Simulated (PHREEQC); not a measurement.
**Buffer: an equilibrium model**

Make-up at 85 °C: 0.00029 mol K2HPO4 and 0.018 mol KCl per kg of water. It is in equilibrium with CO2 at log p = -3.4 (atm). Otherwise closed; pH follows from the charge balance.

Computed with PHREEQC (ion-association model, wateq4f.dat).

This is a speciation only: nothing precipitates in the calculation.

Question: Predict the pH.

Answer: pH 7.39.

Question: In which forms is C present?

Answer: HCO3- 92 %, CO2 7.4 % of the C.

H3PO4, which wateq4f.dat lacks, is added to it with the constant of phreeqc.dat. At this temperature some constants are extrapolated from 25 °C, and those without enthalpy data are left unchanged.
